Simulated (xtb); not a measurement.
xtb input (GFN1-xTB):

```bash
xtb mol.xyz --gfn 1 --opt tight --chrg 0 --uhf 0
```
mol.xyz:
```
6

Si    -1.06488950    -0.03008857     0.17411928
Si     1.06488950     0.03008857    -0.17411928
H     -1.88454236     1.15411193    -0.15952218
H     -1.79365722    -1.30036191    -0.02782494
H      1.88454236    -1.15411193     0.15952218
H      1.79365722     1.30036191     0.02782494
```

Output:

```
           -------------------------------------------------
          |                Calculation Setup                |
           -------------------------------------------------

           -------------------------------------------------
          |                 G F N 1 - x T B                 |
           -------------------------------------------------

        Reference                      10.1021/acs.jctc.7b00118
      * Hamiltonian:
        H0-scaling (s, p, d)           1.850000    2.250000    2.000000
        zeta-weighting                 0.000000
      * Dispersion:
        s8                             2.400000
        a1                             0.630000
        a2                             5.000000
        s9                             0.000000
      * Repulsion:
        kExp                           1.500000
        rExp                           1.000000
      * Coulomb:
        alpha                          2.000000
        third order                    atomic
        anisotropic                    false
      * Halogen bond correction:
        rad-scale                      1.300000
        damping                        0.440000

          ...................................................
          :                      SETUP                      :
          :.................................................:
          :  # basis functions                  28          :
          :  # atomic orbitals                  26          :
          :  # shells                           14          :
          :  # electrons                        12          :
          :  # halogen bonds                     0          :
          :  max. iterations                   250          :
          :  Hamiltonian                  GFN1-xTB          :
          :  restarted?                      false          :
          :  GBSA solvation                  false          :
          :  PC potential                    false          :
          :  electronic temp.          300.0000000     K    :
          :  accuracy                    1.0000000          :
          :  -> integral cutoff          0.2500000E+02      :
          :  -> integral neglect         0.1000000E-07      :
          :  -> SCF convergence          0.1000000E-05 Eh   :
          :  -> wf. convergence          0.2000000E-04 e    :
          :  Broyden damping             0.4000000          :
          :  net charge                          0          :
          :  unpaired electrons                  0          :
          ...................................................

 iter      E             dE          RMSdq      gap      omega  full diag
   1     -5.7798377 -0.577984E+01  0.463E+00    1.84       0.0  T
   2     -5.7906070 -0.107693E-01  0.255E+00    1.77       1.0  T
   3     -5.7915534 -0.946410E-03  0.501E-01    1.73       1.0  T
   4     -5.7918074 -0.254005E-03  0.587E-02    1.74       1.0  T
   5     -5.7918093 -0.193745E-05  0.337E-02    1.74       1.2  T
   6     -5.7918118 -0.248999E-05  0.197E-04    1.74     207.6  T
   7     -5.7918118 -0.266693E-10  0.739E-06    1.74    5522.4  T
[...]
         :::::::::::::::::::::::::::::::::::::::::::::::::::::
         :: total energy              -5.746845613196 Eh    ::
         :: gradient norm              0.000107028330 Eh/a0 ::
         :: HOMO-LUMO gap              1.721435851234 eV    ::
         ::.................................................::
         :: SCC energy                -5.793314148829 Eh    ::
         :: -> electrostatic           0.006056876337 Eh    ::
         :: repulsion energy           0.048159783862 Eh    ::
         :: dispersion energy         -0.001691248229 Eh    ::
         :: halogen bond corr.         0.000000000000 Eh    ::
         :: add. restraining           0.000000000000 Eh    ::
         :: total charge               0.000000000000 e     ::
         :::::::::::::::::::::::::::::::::::::::::::::::::::::

           -------------------------------------------------
          |                Property Printout                |
           -------------------------------------------------

    * Orbital Energies and Occupations

         #    Occupation            Energy/Eh            Energy/eV
      -------------------------------------------------------------
         1        2.0000           -0.6506115             -17.7040
         2        2.0000           -0.5946255             -16.1806
         3        2.0000           -0.4755976             -12.9417
         4        2.0000           -0.4704464             -12.8015
         5        2.0000           -0.4386128             -11.9353
         6        2.0000           -0.3770399             -10.2598 (HOMO)
         7                         -0.3137783              -8.5383 (LUMO)
         8                         -0.2613074              -7.1105
         9                         -0.2079674              -5.6591
        10                         -0.2039976              -5.5511
        11                         -0.1920958              -5.2272
        12                         -0.1742551              -4.7417
        13                         -0.1167161              -3.1760
        14                         -0.1049847              -2.8568
        15                         -0.0781504              -2.1266
        16                         -0.0674198              -1.8346
        17                         -0.0641491              -1.7456
       ...                                ...                  ...
        26                          1.7048997              46.3927
      -------------------------------------------------------------
                  HL-Gap            0.0632616 Eh            1.7214 eV
             Fermi-level           -0.3454091 Eh           -9.3991 eV

  Mulliken/CM5 charges         n(s)   n(p)   n(d)
     1Si    0.13161 -0.03342   1.460  2.045  0.363
     2Si    0.13161 -0.03342   1.460  2.045  0.363
     3H    -0.06581  0.01671   1.066  0.000  0.000
     4H    -0.06581  0.01671   1.066  0.000  0.000
     5H    -0.06581  0.01671   1.066  0.000  0.000
     6H    -0.06581  0.01671   1.066  0.000  0.000

Wiberg/Mayer (AO) data.
largest (>0.10) Wiberg bond orders for each atom

 ---------------------------------------------------------------------------
     #   Z sym  total        # sym  WBO       # sym  WBO       # sym  WBO
 ---------------------------------------------------------------------------
     1  14 Si   3.596 --     2 Si   1.628     4 H    0.912     3 H    0.912
     2  14 Si   3.596 --     1 Si   1.628     5 H    0.912     6 H    0.912
     3   1 H    0.995 --     1 Si   0.912
     4   1 H    0.995 --     1 Si   0.912
Note: The following floating-point exceptions are signalling: IEEE_UNDERFLOW_FLAG IEEE_DENORMAL
normal termination of xtb
     5   1 H    0.995 --     2 Si   0.912
     6   1 H    0.995 --     2 Si   0.912
 ---------------------------------------------------------------------------

Topologies differ in total number of bonds
Writing topology from bond orders to xtbtopo.mol

 dipole moment from electron density (au)
     X       Y       Z
   0.0000  -0.0000   0.0000  total (Debye):    0.000

           -------------------------------------------------
          |                Geometry Summary                 |
           -------------------------------------------------

      molecular mass/u    :       60.2027604
   center of mass at/Å    :        0.0000000      -0.0000000       0.0000000
  moments of inertia/u·Å² :        0.7393324E+01   0.8452455E+02   0.8698717E+02
rotational constants/cm⁻¹ :        0.2280115E+01   0.1994407E+00   0.1937945E+00

 * 5 selected distances

     #   Z          #   Z                                           value/Å
     1  14 Si       2  14 Si                                      2.2483075 (max)
     1  14 Si       3   1 H                                       1.4776213
     1  14 Si       4   1 H                                       1.4776213 (min)
     2  14 Si       5   1 H                                       1.4776213
     2  14 Si       6   1 H                                       1.4776213

 * 2 distinct bonds (by element types)

   Z      Z             #   av. dist./Å        max./Å        min./Å
   1 H   14 Si          4     1.4776213     1.4776213     1.4776213
  14 Si  14 Si          1     2.2483075     2.2483075     2.2483075

optimized geometry written to: xtbopt.xyz

           -------------------------------------------------
          | TOTAL ENERGY               -5.746845613196 Eh   |
          | GRADIENT NORM               0.000107028330 Eh/α |
          | HOMO-LUMO GAP               1.721435851234 eV   |
           -------------------------------------------------

------------------------------------------------------------------------
------------------------------------------------------------------------
 total:
 SCF:
 ANC optimizer:
```
